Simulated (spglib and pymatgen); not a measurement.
TaFe: trigonal, a = 4.8473 Å, b = 4.8473 Å, c = 53.6606 Å, α = 90.00°, β = 90.00°, γ = 120.00°.

Problem. Compute d for (1 -1 0) and (-1 2 1) and their interplanar angle.

Solution. d(1 -1 0) = 4.198 Å, d(-1 2 1) = 2.421 Å, angle between normals 149.9°; both lie in the zone [-1 -1 1].

Problem. Give the spacings of the planes (1 -2 2) and (231) and the angle between them.

Solution. d(1 -2 2) = 2.414 Å, d(231) = 0.963 Å, angle between normals 126.3°; both lie in the zone [-8 3 7].

Problem. Give the spacings of the planes (210) and (-1 0 3) and the angle between them.

Solution. d(210) = 1.587 Å, d(-1 0 3) = 4.087 Å, angle between normals 156.9°; both lie in the zone [3 -6 1].

Coordinates from mp-1218218 of the Materials Project (computed, not measured). (spglib and pymatgen; tolerance 0.01 Å.)
